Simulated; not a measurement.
Worked example: self-consistent single point of the (100) slab of SiO2 (cut from a parent of space group no. 136; 12 atoms in the cell) in the unnamed code.

Computed with PBE (plane waves, PAW; the unnamed code).

```
CELL_PARAMETERS angstrom
      4.19254     0.00000     0.00000
      0.00000     2.67801     0.00000
      0.00000     0.00000    21.91549
ATOMIC_POSITIONS crystal
  Si 0.00000 0.00000 0.45217
  Si 0.50000 0.50000 0.35652
  O  0.30600 0.00000 0.31941
  O  0.19400 0.50000 0.41506
  O  0.80600 0.50000 0.48928
  O  0.69400 0.00000 0.39364
  Si 0.00000 0.00000 0.64348
  Si 0.50000 0.50000 0.54783
  O  0.30600 0.00000 0.51071
  O  0.19400 0.50000 0.60637
  O  0.80600 0.50000 0.68059
  O  0.69400 0.00000 0.58494
```

Reference input (self-consistent single point, DFT, PBE, plane waves, default PAW files): basis.ecutwfc = 30.9 Ry; kpoints.mp_grid.grid = 5 8 1; hamiltonian.xc = pbe; hamiltonian.pseudopotentials = {kind: paw} (the program's default PAW files); scf.occupations.method = fermi_dirac; scf.occupations.width = 0.0015 Ry. This run's input differs from it in these lines:

Input for the unnamed code:
```diff
@@ -20,3 +20,3 @@
 basis:
-  ecutwfc: 30.9 Ry
+  ecutwfc: 15.4 Ry
 kpoints:
```

Output, abridged:

```
SCF iter   1: F=—  HF=-7051.545795 eV  |F-HF|=—  |Δ(HF+E_count)|=         —  Δρ=9.17e-2  dr2=7.86e0  ethr=1.77e-3  ⟨swp⟩=8.9  Hψ=3768  notcnv=0  defer=20
all-band conjugate gradients solve this SCF's bands
preconditioner: auto → Resta (q_TF=auto, 2.180 Å⁻¹)
SCF iter   2: F=—  HF=-7048.878518 eV  |F-HF|=—  |Δ(HF+E_count)|=    2.67e0  Δρ=2.85e-2  dr2=6.19e-1  ethr=1.77e-3  ⟨swp⟩=3.6  Hψ=1720  notcnv=0  defer=98
   [... lines left out ...]
SCF iter   6: F=—  HF=-7048.841615 eV  |F-HF|=—  |Δ(HF+E_count)|=   1.03e-5  Δρ=1.72e-4  dr2=5.29e-5  ethr=6.50e-7  ⟨swp⟩=3.5  Hψ=1553  notcnv=0  defer=98
SCF iter   7: F=—  HF=-7048.841371 eV  |F-HF|=—  |Δ(HF+E_count)|=   2.44e-4  Δρ=4.52e-5  dr2=3.12e-6  ethr=8.26e-8  ⟨swp⟩=2.0  Hψ=1009  notcnv=0  defer=98
SCF iter   8: F=—  HF=-7048.841373 eV  |F-HF|=—  |Δ(HF+E_count)|=   1.51e-6  Δρ=1.14e-5  dr2=3.33e-7  ethr=4.88e-9  ⟨swp⟩=2.9  Hψ=1367  notcnv=0  defer=98
SCF iter   9: F=-7048.841373 eV  HF=-7048.841373 eV  |F-HF|=5.56e-9  |Δ(HF+E_count)|=   7.96e-9  Δρ=2.27e-6  dr2=1.16e-8  ethr=1.56e-10  ⟨swp⟩=18.1  Hψ=4329  notcnv=0
SCF 1 converged in 9 iterations: F = -7048.841373 eV  dr2 = 1.16e-8
Free energy (F): -7048.841373 eV
Internal energy: -7048.841373 eV  (E = F + TS)
E sigma→0 (E₀):  -7048.841373 eV
Fermi energy:    0.641712 eV
--- Forces (eV/Å), atoms counted from 1 ---
  atom   1  Si     0.55601113    -0.00000000    -0.10695868
  atom   2  Si    -4.24648518     0.00000000    -0.70606161
  atom   3  O      2.51793017     0.00000000    -0.30417686
  atom   4  O     -0.29185345     0.00000000     0.72776097
  atom   5  O      0.05477691     0.00000000    -0.26257421
  atom   6  O      1.40958791    -0.00000000    -0.79315468
  atom   7  Si    -4.24648518     0.00000000     0.70606161
  atom   8  Si     0.55601113    -0.00000000     0.10695868
  atom   9  O      0.05477691     0.00000000     0.26257421
   [... lines left out ...]
  atom  12  O     -0.29185345     0.00000000    -0.72776097
--- Stress (GPa, compression-positive) ---
        5.061882       0.000000       0.000000
        0.000000       4.477757       0.000000
        0.000000       0.000000       5.757846
  P = ⅓ Tr σ = 5.0992 GPa (50.992 kbar)
  The stress holds the Pulay correction. Without it, at fixed plane waves, as pw.x and ABINIT print it: P = -91.2307 GPa
```

The run converged in 9 iterations. Against the reference run the free energy rises by 3.54 eV/atom, the largest force goes from 4.794 to 4.305 eV/Å and the gap on the mesh goes from 3.444 to 2.973 eV.

The starting cell has typed, rounded lattice constants, without a prior relaxation at this level. The slab is cut from that crystal, and its faces are unrelaxed. Its lattice was rescaled by up to half a per cent. Spin polarisation is off, though cut faces can carry moments; a gap of a slab can lie between surface states. Forces in this geometry exceed 1 eV/Å. The cutoff lies below the one recommended for these files.
